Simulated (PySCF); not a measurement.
Gas-phase reaction: 3 SiI₄ + SiH + 3 H = 4 SiHI₃

Method: PySCF energies plus ideal-gas RRHO corrections (1 bar). † marks an energy on the PBE0/def2-TZVP geometry and frequencies. MP2 and CCSD(T) freeze the core. Open shells (unrestricted): SiH (multiplicity 2, electronic degeneracy 4), H (multiplicity 2); the rest are closed-shell singlets. Spin-orbit splitting is ignored; it lowers the true energy and changes the entropy of SiH. I: scalar-relativistic def2 core potential, no spin-orbit coupling. MP2 isn't extrapolated to the basis-set limit; its ΔH°(298 K) is -927.0 kJ in def2-SVP and -956.0 kJ in def2-TZVPP. CCSD(T) isn't extrapolated to the basis-set limit. The harmonic model lacks anharmonicity and excited electronic states, which grow with temperature; levels with a mode under 35 cm⁻¹ are left out. Soft modes under 120 cm⁻¹ make the harmonic entropy rough for SiI₄, SiHI₃.

ΔH° and ΔS° at 298 K: CCSD(T)/def2-SVP† -960 kJ, -282 J/K; MP2/def2-SVP† -927 kJ, -282 J/K; MP2/def2-TZVPP† -956 kJ, -282 J/K; PBE/def2-TZVP† -975 kJ, -282 J/K; PBE0/def2-QZVP† -993 kJ, -282 J/K.

Question: With the heat capacities included, give log10 K (1 bar) at 500, 600, 1000, 1400, 2500 K from CCSD(T)/def2-SVP†, MP2/def2-SVP†, MP2/def2-TZVPP†, PBE/def2-TZVP†, PBE0/def2-QZVP†.

Answer: 
```tsv
T (K)	CCSD(T)/def2-SVP†	MP2/def2-SVP†	MP2/def2-TZVPP†	PBE/def2-TZVP†	PBE0/def2-QZVP†
500	85.2	81.8	84.8	86.8	88.6
600	68.3	65.5	68.0	69.6	71.2
1000	34.3	32.6	34.1	35.1	36.1
1400	19.7	18.5	19.6	20.3	20.9
2500	3.6	2.9	3.5	3.9	4.2
```
